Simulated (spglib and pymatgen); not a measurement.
Space group Cm (No. 8); a = 17.8745 Å, b = 4.4172 Å, c = 7.0431 Å, α = γ = 90.00°, β = 95.74°

| atom | site | symmetry | x | y | z |
|---|---|---|---|---|---|
| K | 2a | m | 0.0025 | 0.0000 | 0.0009 |
| K | 2a | m | 0.2059 | 0.5000 | 0.2505 |
| K | 2a | m | 0.2899 | 0.0000 | 0.7479 |
| Sn | 2a | m | 0.0843 | 0.0000 | 0.4921 |
| Sb | 2a | m | 0.3724 | 0.0000 | 0.2529 |
| Sb | 2a | m | 0.1256 | 0.5000 | 0.7518 |
| Sb | 2a | m | 0.4193 | 0.5000 | 0.5039 |

### Question
List the spots of the zero-order Laue zone for the beam along [010].

### Answer
one of each Friedel pair, out to 0.42 1/Å (kinematic intensities, thin crystal, no double diffraction; above 0.5 % of the strongest):

| hkl | g (1/Å) | d (Å) | I (%) |
|---|---|---|---|
| 200 | 0.112 | 8.892 | 1.6 |
| 001 | 0.143 | 7.008 | 13 |
| 2 0 -1 | 0.173 | 5.793 | 18 |
| 201 | 0.190 | 5.254 | 5.5 |
| 400 | 0.225 | 4.446 | 18 |
| 4 0 -1 | 0.254 | 3.937 | 2.3 |
| 401 | 0.278 | 3.595 | 24 |
| 002 | 0.285 | 3.504 | 1.5 |
| 2 0 -2 | 0.296 | 3.377 | 24 |
| 202 | 0.317 | 3.154 | 26 |
| 600 | 0.337 | 2.964 | 5.9 |
| 4 0 -2 | 0.345 | 2.897 | 3.1 |
| 6 0 -1 | 0.353 | 2.834 | 100 |
| 601 | 0.379 | 2.637 | 1.2 |
| 402 | 0.381 | 2.627 | 4.0 |
| 6 0 -2 | 0.420 | 2.384 | 6.4 |

The structure is the DFT-relaxed one (GGA, GGA+U or r2SCAN) of Materials Project entry mp-1223733. Analysis: spglib and pymatgen, 0.01 Å.
